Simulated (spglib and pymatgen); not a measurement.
```cif
data_Ba4Ca6Cu8O24Tl4
_chemical_formula_sum 'Ba4 Ca6 Tl4 Cu8 O24'
_space_group_name_H-M_alt 'I4/mmm'
_space_group_IT_number 139
_space_group_name_Hall '-I 4 2'
_cell_length_a 3.91530
_cell_length_b 3.91530
_cell_length_c 43.81249
_cell_angle_alpha 90.000
_cell_angle_beta 90.000
_cell_angle_gamma 90.000
loop_
_atom_site_label
_atom_site_type_symbol
_atom_site_symmetry_multiplicity
_atom_site_Wyckoff_symbol
_atom_site_fract_x
_atom_site_fract_y
_atom_site_fract_z
_atom_site_occupancy
Ba1 Ba 4 e 0.00000 0.00000 0.15470 1
Ca1 Ca 4 e 0.00000 0.00000 0.07410 1
Ca2 Ca 2 a 0.00000 0.00000 0.00000 1
Tl1 Tl 4 e 0.00000 0.00000 0.27620 1
Cu1 Cu 4 e 0.00000 0.00000 0.39120 1
Cu2 Cu 4 e 0.00000 0.00000 0.46280 1
O1 O 8 g 0.00000 0.50000 0.03680 1
O2 O 4 e 0.00000 0.00000 0.32410 1
O3 O 8 g 0.00000 0.50000 0.10960 1
O4 O 4 d 0.00000 0.50000 0.25000 1
```

Task: List the strongest reflections for Cu Kα radiation (λ = 1.54184 Å).

Result: Simulated powder pattern, Cu Kα, λ = 1.54184 Å (kinematic, ideal powder, no thermal factors, no anomalous dispersion; the 30 strongest lines at most, above 1 %, up to 2θ = 90°):

| 2θ (°) | I/Imax (%) | hkl |
|---|---|---|
| 4.03 | 100 | (002) |
| 8.07 | 5.7 | (004) |
| 24.91 | 11 | (105) |
| 26.86 | 56 | (107) |
| 29.27 | 62 | (109) |
| 32.06 | 22 | (1 0 11) |
| 32.34 | 51 | (110) |
| 32.60 | 9.7 | (112) |
| 32.70 | 13 | (0 0 16) |
| 35.13 | 8.9 | (1 0 13) |
| 36.93 | 5.8 | (0 0 18) |
| 38.45 | 17 | (1 0 15) |
| 43.65 | 7.2 | (1 1 14) |
| 46.38 | 33 | (200) |
| 46.65 | 17 | (1 1 16) |
| 49.89 | 10 | (1 1 18) |
| 53.50 | 5.6 | (1 0 23) |
| 54.41 | 16 | (217) |
| 55.80 | 21 | (219) |
| 57.49 | 8.5 | (2 1 11) |
| 57.63 | 6.2 | (1 0 25) |
| 57.91 | 9.9 | (2 0 16) |
| 60.71 | 5.5 | (2 0 18) |
| 61.77 | 8.1 | (2 1 15) |
| 64.77 | 6.7 | (1 1 26) |
| 67.69 | 9.8 | (220) |
| 74.26 | 5.9 | (2 0 26) |
| 76.98 | 5.4 | (2 1 25) |
| 77.02 | 8.6 | (310) |
| 86.21 | 6.1 | (3 1 16) |

Coordinates from mp-556574 of the Materials Project (computed, not measured). By spglib and pymatgen, symprec 0.01 Å.
